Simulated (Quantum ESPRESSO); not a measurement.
```yaml
crystal:
  lattice:
    - [0.00000, 5.13118, 5.13118]
    - [5.13118, 0.00000, 5.13118]
    - [5.13118, 5.13118, 0.00000]
  atoms:
    - { symbol: K, position: [0.75000, 0.75000, 0.75000] }
    - { symbol: K, position: [0.25000, 0.25000, 0.25000] }
    - { symbol: Na, position: [0.50000, 0.50000, 0.50000] }
    - { symbol: Ga, position: [0.00000, 0.00000, 0.00000] }
    - { symbol: Cl, position: [0.76700, 0.23300, 0.23300] }
    - { symbol: Cl, position: [0.23300, 0.76700, 0.76700] }
    - { symbol: Cl, position: [0.23300, 0.76700, 0.23300] }
    - { symbol: Cl, position: [0.76700, 0.23300, 0.76700] }
    - { symbol: Cl, position: [0.23300, 0.23300, 0.76700] }
    - { symbol: Cl, position: [0.76700, 0.76700, 0.23300] }
```
The geometry is a computed Materials Project entry, not a measured one. It is K2NaGaCl6 in Fm-3m; whether this form has been observed was not checked. Stability against distortions was not tested.

A lattice sum over point charges, one formal value an element (K +1, Na +1, Ga +3, Cl -1), with no Sternheimer factor, costs far less than a self-consistent run. Taken along the main axis of each site's self-consistent tensor, it gives:

```json
[
 {"site": "Cl (atoms 5, 6, 7, 8, 9, 10)", "V along that axis, point charges (a.u.)": "0.056"}
]
```

Task: How do the values of a PBE PAW density (pw.x of a modified build of Quantum ESPRESSO, JTH datasets) with the all-electron reconstruction of Petrilli and co-workers compare?

Result: 
```json
[
 {"site": "Cl", "Vzz, PAW (a.u.)": "1.393", "PAW over point charges": "25"}
]
```
  Cores are frozen. Against all-electron runs on small test molecules, this scheme's |Vzz| missed by −3 to −9 % on Cl.
